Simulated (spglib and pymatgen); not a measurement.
## MgCd$_{2}$ in Cmcm

Space group Cmcm (No. 63); a = 3.126 Å, b = 16.139 Å, c = 5.033 Å, α = 90.00°, β = 90.00°, γ = 90.00°

```
atom  site  symmetry       x       y       z
----  ----  --------  ------  ------  ------
Mg      4c       m2m  0.0000  0.5576  0.2500
Cd      4c       m2m  0.0000  0.1082  0.7500
Cd      4c       m2m  0.0000  0.2210  0.2500
```

**Question.** List all atoms of the conventional cell.

**Answer.** 12 atoms, in fractional coordinates:

```json
[
 {"atom": "Mg", "x": "0.0000", "y": "0.4424", "z": "0.7500"},
 {"atom": "Mg", "x": "0.0000", "y": "0.5576", "z": "0.2500"},
 {"atom": "Mg", "x": "0.5000", "y": "0.0576", "z": "0.2500"},
 {"atom": "Mg", "x": "0.5000", "y": "0.9424", "z": "0.7500"},
 {"atom": "Cd", "x": "0.0000", "y": "0.1082", "z": "0.7500"},
 {"atom": "Cd", "x": "0.0000", "y": "0.8918", "z": "0.2500"},
 {"atom": "Cd", "x": "0.5000", "y": "0.3918", "z": "0.2500"},
 {"atom": "Cd", "x": "0.5000", "y": "0.6082", "z": "0.7500"},
 {"atom": "Cd", "x": "0.0000", "y": "0.2210", "z": "0.2500"},
 {"atom": "Cd", "x": "0.0000", "y": "0.7790", "z": "0.7500"},
 {"atom": "Cd", "x": "0.5000", "y": "0.2790", "z": "0.7500"},
 {"atom": "Cd", "x": "0.5000", "y": "0.7210", "z": "0.2500"}
]
```

The structure is the DFT-relaxed one (GGA, GGA+U or r2SCAN) of Materials Project entry mp-1094804. By spglib and pymatgen, symprec 0.01 Å.
